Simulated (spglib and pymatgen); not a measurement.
SrNiF6 in R-3m

```cif
data_F18Ni3Sr3
_chemical_formula_sum 'Sr3 Ni3 F18'
_space_group_name_H-M_alt 'R-3m :H'
_space_group_IT_number 166
_space_group_name_Hall '-R 3 2"'
_cell_length_a 7.10426
_cell_length_b 7.10426
_cell_length_c 6.61100
_cell_angle_alpha 90.000
_cell_angle_beta 90.000
_cell_angle_gamma 120.000
loop_
_atom_site_label
_atom_site_type_symbol
_atom_site_symmetry_multiplicity
_atom_site_Wyckoff_symbol
_atom_site_fract_x
_atom_site_fract_y
_atom_site_fract_z
_atom_site_occupancy
Sr1 Sr 3 b 0.00000 0.00000 0.50000 1
Ni1 Ni 3 a 0.00000 0.00000 0.00000 1
F1 F 18 h 0.11528 0.23057 0.16262 1
```

**Question.** Do the factor-group analysis of the Γ-point phonons.

**Answer.** Point group -3m, 8 atoms in the primitive cell, 24 modes. Γ = 2A1g + A2g + 3Eg + A1u + 4A2u + 5Eu. Acoustic: A2u + Eu. IR active: 3A2u + 4Eu. Raman active: 2A1g + 3Eg. Silent: A2g + A1u. (Labels as in phonopy's character tables, standard setting.)

**Question.** Can this crystal be polar, piezoelectric or chiral, and how many independent tensor components has it?

**Answer.** 
* **Point group**: -3m
* **Centre of inversion**: yes
* **Chiral (Sohncke) group**: no
* **Spontaneous polarisation**: forbidden
* **Dielectric tensor**: 2 independent; non-zero ε11, ε22, ε33
* **Piezoelectric tensor**: all zero
* **Elastic tensor**: 6 independent; non-zero C11, C12, C13, C14, C22, C23, C24, C33, C44, C55, C56, C66

(Cartesian frame: a along x, b in the xy plane; Voigt indices.)

Coordinates from mp-555718 of the Materials Project (computed, not measured). Analysis: spglib and pymatgen, 0.01 Å.
